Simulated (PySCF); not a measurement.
Gas-phase reaction: 2 C3H5 (allyl) ⇌ C3H6 (propylene) + C3H4 (propyne)

Computed with PySCF (xtb for GFN2) and rigid-rotor harmonic-oscillator thermochemistry at 1 bar. Table values come from the NASA 1993 polynomials. 6-31G* has spherical d functions here. Open shells (unrestricted): C3H5 (allyl) (multiplicity 2); the rest are closed-shell singlets. GFN2 has no spin-polarisation term. B3LYP is the form with VWN-RPA correlation. The table's entry may be an old estimate for C3H5 (allyl) (not checked at source).

GFN2-xTB gives ΔH°(298 K) = -214.8 kJ.

Problem. What does B3LYP/6-31G* give, and where does the table lie?

Solution. B3LYP/6-31G*: -95.9 kJ. Table: -133.8 kJ.
